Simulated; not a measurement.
# Preparing GaN (P6_3mc) as a host crystal

Before any defect goes in: GaN (P6_3mc) at rest, and how it screens a charge.

Calculated with an electronic-structure code; plane-wave PAW DFT, r2SCAN; relaxation of the host's cell and atoms, in the first sound run; inputs show where later runs differ.

Report form: the programs' logs are mostly left out.

## 1. Set-up

It takes space group P6_3mc (No. 186, hexagonal). Conventional cell: a = 3.189 Å, b = 3.189 Å, c = 5.192 Å, α = 90.00°, β = 90.00°, γ = 120.00°. Nearest to Ga lie 4 N at 1.95 to 1.96 Å. N has 4 Ga at 1.95 to 1.96 Å nearest. Farther neighbours and most contacts between anions are not listed.

## 2. Host cell relaxation

Cell and atoms are relaxed together, until forces and stress fall under their thresholds.

The input, cell/input.yaml:

```yaml
crystal:
  lattice:
    - [3.1889304, 0.0, 0.0]
    - [-1.5944652, 2.7616947, 0.0]
    - [0.0, 0.0, 5.1923572]
  atoms:
    - { symbol: Ga, position: [0.66666667, 0.33333333, 0.49908371] }
    - { symbol: Ga, position: [0.33333333, 0.66666667, 0.99908371] }
    - { symbol: "N", position: [0.66666667, 0.33333333, 0.87591629] }
    - { symbol: "N", position: [0.33333333, 0.66666667, 0.37591629] }
basis:
  ecutwfc: 500
  xc_grid: 2
hamiltonian:
  xc: r2scan
kpoints:
  mp_grid: { grid: [10, 10, 6] }
scf:
  occupations: { method: fixed }
  max_iter: 100
relax:
  f_tol: 0.005
  max_steps: 60
  cell: {}
output:
  forces: true
  stress: true
checkpoint:
  write: "../cell.run"
  compress: false
  write_wavefunctions: false
  write_every: 100000
```

Started as:

```
$ dft run input.yaml --threads 32 --pin off --max-ram 84787MiB --backend cpu --events-out ev --progress --plain --runs-dir out
```

Run time: 2.8 s. Hardware: 32 threads of Arm Neoverse V2, shared host; peak memory 0.32 GiB.

Step by step:

| step | energy less that of the first step (eV) | largest force component (eV/Å) | pressure (GPa) | volume (Å³) |
| --- | --- | --- | --- | --- |
| 1 | 0.0000 | 0.0013 | -1.04 | 45.73 |
| 2 | -0.0008 | 0.0011 | -0.40 | 45.58 |
| 3 | -0.0009 | 0.0005 | 0.00 | 45.48 |
| 4* | -0.0008 | 0.0005 | 0.00 | 45.48 |

Relaxation steps marked * repeat the geometry before them on a plane-wave basis chosen anew for their cell, so energy and pressure can jump there.

Forces are held to the 12 operations that the run works with; a distortion that breaks them can't arise in this run.

| conventional cell, symmetrised | before | after | change |
| --- | --- | --- | --- |
| a (Å) | 3.189 | 3.183 | -0.2 % |
| b (Å) | 3.189 | 3.183 | -0.2 % |
| c (Å) | 5.192 | 5.184 | -0.2 % |
| volume (Å³/atom) | 11.43 | 11.37 | -0.5 % |

Final coordinates:

```
Ga N
1.0
     3.18309    0.00000    0.00000
    -1.59154    2.75663    0.00000
     0.00000    0.00000    5.18358
Ga N
2 2
Direct
  0.66667 0.33333 0.49911
  0.33333 0.66667 0.99911
  0.66667 0.33333 0.87589
  0.33333 0.66667 0.37589
```

This step gave:

```
pressure : 0.004106 GPa
```

## 3. Dielectric tensors of the host

The response to a uniform electric field gives the electronic dielectric tensor.

This step: plane-wave PAW DFPT, PBEsol; dielectric tensors, Born charges and zone-centre modes of the host.

The input, eps/input.yaml:

```yaml
crystal:
  lattice:
    - [3.1830864089, 0.0, 0.0]
    - [-1.5915432044, 2.7566336925, 0.0]
    - [0.0, 0.0, 5.1835805568]
  atoms:
    - { symbol: Ga, position: [0.6666666667, 0.3333333333, 0.4991084241] }
    - { symbol: Ga, position: [0.3333333333, 0.6666666667, 0.9991084241] }
    - { symbol: "N", position: [0.6666666667, 0.3333333333, 0.8758915759] }
    - { symbol: "N", position: [0.3333333333, 0.6666666667, 0.3758915759] }
basis:
  ecutwfc: 420
hamiltonian:
  xc: pbesol
kpoints:
  mp_grid: { grid: [9, 9, 5] }
scf:
  occupations: { method: fixed }
  max_iter: 100
phonons:
  method: dfpt
  dielectric: true
  rigid_motions: translations
```

Elapsed: 14 s, on 32 threads; peak memory 1 GiB; 4.3 min of CPU time.

Electronic dielectric tensor:

```
5.84 0.00 0.00
0.00 5.84 0.00
0.00 0.00 6.02
```

Static dielectric tensor:

```
10.10  0.00  0.00
 0.00 10.10  0.00
 0.00  0.00 11.18
```

The principal values of the electronic dielectric tensor are 5.84, 5.84 and 6.02. The principal values of the static dielectric tensor are 10.10, 10.10 and 11.18.

## 4. Defect free supercell relaxed in its symmetry

This cell, the one that will hold the defects, is built from the relaxed host. Its coarser k-points can move the atoms a little, so it is relaxed from the symmetric sites, as the reference for the test of stability.

This step: plane-wave PAW DFT, r2SCAN; relaxation of the defect-free supercell in its symmetry.

System of this step: GaN (P6_3mc). The cell holds 72 atoms: 36 Ga and 36 N. Its edges and angles: a = 9.549 Å, b = 9.549 Å, c = 10.367 Å, α = 90.0°, β = 90.0°, γ = 120.0°.

The input, pristine.symmetric/input.yaml:

```yaml
crystal:
  lattice:
    - [9.5492592266, 0.0, 0.0]
    - [-4.7746296133, 8.2699010776, 0.0]
    - [0.0, 0.0, 10.3671611136]
  atoms:
    - { symbol: Ga, position: [0.2222222222, 0.1111111111, 0.249554212] }
    - { symbol: Ga, position: [0.1111111111, 0.2222222222, 0.499554212] }
    - { symbol: "N", position: [0.2222222222, 0.1111111111, 0.437945788] }
    - { symbol: "N", position: [0.1111111111, 0.2222222222, 0.187945788] }
    - { symbol: Ga, position: [0.2222222222, 0.1111111111, 0.7495542121] }
    - { symbol: Ga, position: [0.1111111111, 0.2222222222, 0.999554212] }
    - { symbol: "N", position: [0.2222222222, 0.1111111111, 0.937945788] }
    - { symbol: "N", position: [0.1111111111, 0.2222222222, 0.6879457879] }
    - { symbol: Ga, position: [0.2222222222, 0.4444444444, 0.249554212] }
    - { symbol: Ga, position: [0.1111111111, 0.5555555556, 0.499554212] }
    - { symbol: "N", position: [0.2222222222, 0.4444444444, 0.437945788] }
    - { symbol: "N", position: [0.1111111111, 0.5555555556, 0.187945788] }
    - { symbol: Ga, position: [0.2222222222, 0.4444444444, 0.7495542121] }
    - { symbol: Ga, position: [0.1111111111, 0.5555555556, 0.999554212] }
    - { symbol: "N", position: [0.2222222222, 0.4444444444, 0.937945788] }
    - { symbol: "N", position: [0.1111111111, 0.5555555556, 0.6879457879] }
    - { symbol: Ga, position: [0.2222222222, 0.7777777778, 0.249554212] }
    - { symbol: Ga, position: [0.1111111111, 0.8888888889, 0.499554212] }
    - { symbol: "N", position: [0.2222222222, 0.7777777778, 0.437945788] }
    - { symbol: "N", position: [0.1111111111, 0.8888888889, 0.187945788] }
    - { symbol: Ga, position: [0.2222222222, 0.7777777778, 0.7495542121] }
    - { symbol: Ga, position: [0.1111111111, 0.8888888889, 0.999554212] }
    - { symbol: "N", position: [0.2222222222, 0.7777777778, 0.937945788] }
    - { symbol: "N", position: [0.1111111111, 0.8888888889, 0.6879457879] }
    - { symbol: Ga, position: [0.5555555556, 0.1111111111, 0.249554212] }
    - { symbol: Ga, position: [0.4444444444, 0.2222222222, 0.499554212] }
    - { symbol: "N", position: [0.5555555556, 0.1111111111, 0.437945788] }
    - { symbol: "N", position: [0.4444444444, 0.2222222222, 0.187945788] }
    - { symbol: Ga, position: [0.5555555556, 0.1111111111, 0.7495542121] }
    - { symbol: Ga, position: [0.4444444444, 0.2222222222, 0.999554212] }
    - { symbol: "N", position: [0.5555555556, 0.1111111111, 0.937945788] }
    - { symbol: "N", position: [0.4444444444, 0.2222222222, 0.6879457879] }
    - { symbol: Ga, position: [0.5555555556, 0.4444444444, 0.249554212] }
    - { symbol: Ga, position: [0.4444444444, 0.5555555556, 0.499554212] }
    - { symbol: "N", position: [0.5555555556, 0.4444444444, 0.437945788] }
    - { symbol: "N", position: [0.4444444444, 0.5555555556, 0.187945788] }
    - { symbol: Ga, position: [0.5555555556, 0.4444444444, 0.7495542121] }
    - { symbol: Ga, position: [0.4444444444, 0.5555555556, 0.999554212] }
    - { symbol: "N", position: [0.5555555556, 0.4444444444, 0.937945788] }
    - { symbol: "N", position: [0.4444444444, 0.5555555556, 0.6879457879] }
    - { symbol: Ga, position: [0.5555555556, 0.7777777778, 0.249554212] }
    - { symbol: Ga, position: [0.4444444444, 0.8888888889, 0.499554212] }
    - { symbol: "N", position: [0.5555555556, 0.7777777778, 0.437945788] }
    - { symbol: "N", position: [0.4444444444, 0.8888888889, 0.187945788] }
    - { symbol: Ga, position: [0.5555555556, 0.7777777778, 0.7495542121] }
    - { symbol: Ga, position: [0.4444444444, 0.8888888889, 0.999554212] }
    - { symbol: "N", position: [0.5555555556, 0.7777777778, 0.937945788] }
    - { symbol: "N", position: [0.4444444444, 0.8888888889, 0.6879457879] }
    - { symbol: Ga, position: [0.8888888889, 0.1111111111, 0.249554212] }
    - { symbol: Ga, position: [0.7777777778, 0.2222222222, 0.499554212] }
    - { symbol: "N", position: [0.8888888889, 0.1111111111, 0.437945788] }
    - { symbol: "N", position: [0.7777777778, 0.2222222222, 0.187945788] }
    - { symbol: Ga, position: [0.8888888889, 0.1111111111, 0.7495542121] }
    - { symbol: Ga, position: [0.7777777778, 0.2222222222, 0.999554212] }
    - { symbol: "N", position: [0.8888888889, 0.1111111111, 0.937945788] }
    - { symbol: "N", position: [0.7777777778, 0.2222222222, 0.6879457879] }
    - { symbol: Ga, position: [0.8888888889, 0.4444444444, 0.249554212] }
    - { symbol: Ga, position: [0.7777777778, 0.5555555556, 0.499554212] }
    - { symbol: "N", position: [0.8888888889, 0.4444444444, 0.437945788] }
    - { symbol: "N", position: [0.7777777778, 0.5555555556, 0.187945788] }
    - { symbol: Ga, position: [0.8888888889, 0.4444444444, 0.7495542121] }
    - { symbol: Ga, position: [0.7777777778, 0.5555555556, 0.999554212] }
    - { symbol: "N", position: [0.8888888889, 0.4444444444, 0.937945788] }
    - { symbol: "N", position: [0.7777777778, 0.5555555556, 0.6879457879] }
    - { symbol: Ga, position: [0.8888888889, 0.7777777778, 0.249554212] }
    - { symbol: Ga, position: [0.7777777778, 0.8888888889, 0.499554212] }
    - { symbol: "N", position: [0.8888888889, 0.7777777778, 0.437945788] }
    - { symbol: "N", position: [0.7777777778, 0.8888888889, 0.187945788] }
    - { symbol: Ga, position: [0.8888888889, 0.7777777778, 0.7495542121] }
    - { symbol: Ga, position: [0.7777777778, 0.8888888889, 0.999554212] }
    - { symbol: "N", position: [0.8888888889, 0.7777777778, 0.937945788] }
    - { symbol: "N", position: [0.7777777778, 0.8888888889, 0.6879457879] }
basis:
  ecutwfc: 500
  xc_grid: 2
hamiltonian:
  xc: r2scan
kpoints:
  mp_grid: { grid: [1, 1, 1] }
scf:
  occupations: { method: fermi_dirac, width: 0.01 }
  max_iter: 100
  lower_state_search: "off"
output:
  forces: true
relax:
  f_tol: 0.015
  max_steps: 60
  escape_saddle: false
checkpoint:
  write: "../pristine.symmetric.run"
  compress: false
  write_wavefunctions: false
  write_every: 100000
```

Started as:

```
$ dft run input.yaml --threads 32 --pin off --max-ram 84787MiB --backend cuda --events-out ev --progress --plain --runs-dir out --max-vram 78GiB
```

Elapsed: 2.4 s, on 1 × NVIDIA GB200 with 32 threads; peak memory 1.2 GiB; 6.3 s of CPU time.

Hardly anything moved in the relaxation; the energy changed by under 0.2 meV an atom.

## 5. Defect free supercell relaxed from displaced atoms

This step: plane-wave PAW DFT, r2SCAN; relaxation of the defect-free supercell from random displacements, a test of the host's stability.

pristine.rattled/input.yaml, as its differences from pristine.symmetric/input.yaml of step 4:

```diff
@@ -93,6 +93,6 @@
   f_tol: 0.015
-  max_steps: 60
-  escape_saddle: false
+  max_steps: 120
+  random_displacement: { amplitude: 0.06, seed: 1945 }
 checkpoint:
-  write: "../pristine.symmetric.run"
+  write: "../pristine.rattled.run"
   compress: false
```

Wall time 3.8 s (1 × NVIDIA GB200 with 32 threads); peak memory 1.3 GiB.

Step by step:

| step | energy less that of the first step (eV) | largest force component (eV/Å) |
| --- | --- | --- |
| 1 | 0.0000 | 2.2382 |
| 2 | -1.8970 | 1.1013 |
| 3 | -2.6616 | 0.0122 |
| 4 | -2.6617 | 0.0122 |

The relaxation ends 37 meV an atom lower than the displaced start, with a largest force component of 0.012 eV/Å.

## 6. Host on a dense mesh

This step: plane-wave PAW DFT, r2SCAN; single point of the defect-free host, a test of the k-point sampling.

System of this step: GaN (P6_3mc). It takes space group P6_3mc (No. 186, hexagonal). Conventional cell: a = 3.183 Å, b = 3.183 Å, c = 5.184 Å, α = 90.00°, β = 90.00°, γ = 120.00°. Nearest to Ga lie 4 N at 1.95 Å. Nearest to N lie 4 Ga at 1.95 Å. Farther neighbours and most contacts between anions are not listed.

The input, dense/input.yaml:

```yaml
crystal:
  lattice:
    - [3.1830864089, 0.0, 0.0]
    - [-1.5915432044, 2.7566336925, 0.0]
    - [0.0, 0.0, 5.1835805568]
  atoms:
    - { symbol: Ga, position: [0.6666666667, 0.3333333333, 0.4991084241] }
    - { symbol: Ga, position: [0.3333333333, 0.6666666667, 0.9991084241] }
    - { symbol: "N", position: [0.6666666667, 0.3333333333, 0.8758915759] }
    - { symbol: "N", position: [0.3333333333, 0.6666666667, 0.3758915759] }
basis:
  ecutwfc: 500
  xc_grid: 2
hamiltonian:
  xc: r2scan
kpoints:
  mp_grid: { grid: [10, 10, 6] }
scf:
  occupations: { method: fermi_dirac, width: 0.01 }
  max_iter: 100
  lower_state_search: "off"
checkpoint:
  write: "../dense.run"
  compress: false
  write_wavefunctions: false
  write_every: 100000
```

Started as:

```
$ dft run input.yaml --threads 32 --pin off --max-ram 84787MiB --backend cpu --events-out ev --progress --plain --runs-dir out
```

The job ended after 0.75 s (32 threads; peak memory 0.26 GiB; 15 s of CPU time).

## 7. Defect free supercell at the zone centre

The supercell is run at the zone centre, to see how far that sampling misses the dense mesh.

System of this step: GaN (P6_3mc). The cell holds 72 atoms: 36 Ga and 36 N. Cell: a = 9.549 Å, b = 9.549 Å, c = 10.367 Å, α = 90.0°, β = 90.0°, γ = 120.0°.

pristine.sampling_gamma/input.yaml, as its differences from pristine.rattled/input.yaml of step 5:

```diff
@@ -89,10 +89,4 @@
   lower_state_search: "off"
-output:
-  forces: true
-relax:
-  f_tol: 0.015
-  max_steps: 120
-  random_displacement: { amplitude: 0.06, seed: 1945 }
 checkpoint:
-  write: "../pristine.rattled.run"
+  write: "../pristine.sampling_gamma.run"
   compress: false
```

Started as:

```
$ dft run input.yaml --threads 32 --pin off --max-ram 84787MiB --backend cuda --events-out ev --progress --plain --runs-dir out --max-vram 78GiB
```

Wall time 1.3 s (1 × NVIDIA GB200 with 32 threads); peak memory 1.2 GiB; 3 s of CPU time.

## 8. Defect free supercell at the quarter point

The supercell is run at one point off the zone centre, to see how far that sampling misses the dense mesh.

pristine.sampling_quarter/input.yaml, as its differences from pristine.sampling_gamma/input.yaml of step 7:

```diff
@@ -84,3 +84,3 @@
 kpoints:
-  mp_grid: { grid: [1, 1, 1] }
+  mp_grid: { grid: [1, 1, 1], shift: [0.25, 0.25, 0.25] }
 scf:
@@ -90,3 +90,3 @@
 checkpoint:
-  write: "../pristine.sampling_gamma.run"
+  write: "../pristine.sampling_quarter.run"
   compress: false
```

Elapsed: 1.5 s, on 1 × NVIDIA GB200 with 32 threads; peak memory 1.4 GiB.

## 9. Results

- primitive cell vectors, lengths: 3.183, 3.183, 5.184 Å
- electronic dielectric constant: principal values (5.84, 5.84, 6.02)
- static dielectric constant: principal values (10.10, 10.10, 11.18)
- gap on the k-mesh of the response run (PBEsol): 1.88 eV
- supercell relaxed in its symmetry less the displaced and relaxed one: 0.000 eV
- energy an atom at the zone centre alone less that on the dense mesh: 0.072 eV
- energy an atom at one point at (¼, ¼, ¼) less that on the dense mesh: -0.023 eV

**Reading.** Step 5: The energy fell by 2.662 eV from the randomly displaced start; the atoms end within 0.005 Å of the sites as typed, once the mean shift is taken out. The displaced cell ends within 0.01 eV of the symmetric one relaxed in its symmetry, so no lower structure shows in this supercell. The k-mesh can miss the band edges, so this gap is an upper bound at this level. All at zero temperature.

[Logs are printed without paths, hosts, clocks, repeated set-up lines and the standing remarks that a program may print on its own settings, such as how far it seeks lower states.]

[Hosts, paths, dates, database ids (printed as entryN), source tags and the programs' standing remarks are cut or masked in the printed files.]

[Runs of the host that timed out are not shown.]

[For some hosts the program warned that the k-mesh of the response run may be too coarse for force constants and the static dielectric constant; such warnings are not always shown.]

[The program warned that the k-mesh of a response run behind this text may be too coarse: force constants, and the static dielectric constant and all else formed from them, are not shown converged.]
